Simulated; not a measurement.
Rows from a G0W0 calculation on Ba2SeS (rocksalt [001] superlattice) (P4mm) (G0W0 on LDA, plane waves, PAW; PAW set soft_1; 4×4×2 mesh, 86 empty bands, screening to 44 eV, PAW set soft_1 files), in eV. Spin-orbit coupling is left out.

The structure was built from a prototype and need not be the compound's stable phase.

| row | Σx | Σc | Vxc | Z |
| --- | --- | --- | --- | --- |
| A | -4.93 | -3.40 | -9.13 | 0.80 |
| B | -17.58 | 2.51 | -14.88 | 0.76 |
| C | -17.35 | 2.36 | -14.87 | 0.77 |
| D | -5.94 | -3.70 | -10.52 | 0.80 |
| E | -4.96 | -3.38 | -9.14 | 0.80 |
| F | -17.54 | 2.43 | -14.96 | 0.77 |

**Question.** Which rows are filled states and which are empty ones, and how can one tell?

Filled: B, C and F. Empty: A, D and E. The sign of Σc tells: for a filled state bare exchange, which holds its interaction with itself, lies below Vxc (Σx − Vxc is -2.5 eV or lower here) and screening gives part back as a positive Σc. For an empty state Σx lies above Vxc (+4.2 eV or more) and the Coulomb hole leaves Σc negative.

Cost of the run (G0W0, LDA, Ba2SeS, 4 atoms, k-mesh 4×4×2, cutoff 420 eV, 86 empty bands, screening cutoff 44 eV, contour deformation): 14 s of wall time on 4 threads of Arm Neoverse V1, shared host.

[Runs of the session that timed out or met a known fault of the program may be left out.]

[Cells called generated may have been cut or substituted from an entry of the Crystallography Open Database or the Materials Project.]

[Hosts, paths, dates, database ids (printed as entryN), source tags and the programs' standing remarks are cut or masked in the printed files.]
